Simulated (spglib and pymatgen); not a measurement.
## SmGaPd$_{2}$ structure problem

SmGaPd2: orthorhombic, a = 7.5008 Å, b = 7.0736 Å, c = 5.6644 Å, α = 90.00°, β = 90.00°, γ = 90.00°.

Q: Compute d for (0 3 -2) and (023) and their interplanar angle.

A: d(0 3 -2) = 1.812 Å, d(023) = 1.666 Å, angle between normals 101.7°; both lie in the zone [100].

Q: Compute d for (-2 3 0) and (3 -1 -1) and their interplanar angle.

A: d(-2 3 0) = 1.996 Å, d(3 -1 -1) = 2.176 Å, angle between normals 136.4°; both lie in the zone [-3 -2 -7].

Q: Compute d for (320) and (-1 -1 2) and their interplanar angle.

A: d(320) = 2.042 Å, d(-1 -1 2) = 2.481 Å, angle between normals 118.2°; both lie in the zone [4 -6 -1].

Structure: Materials Project mp-1105746, relaxed with DFT. By spglib and pymatgen, symprec 0.01 Å.
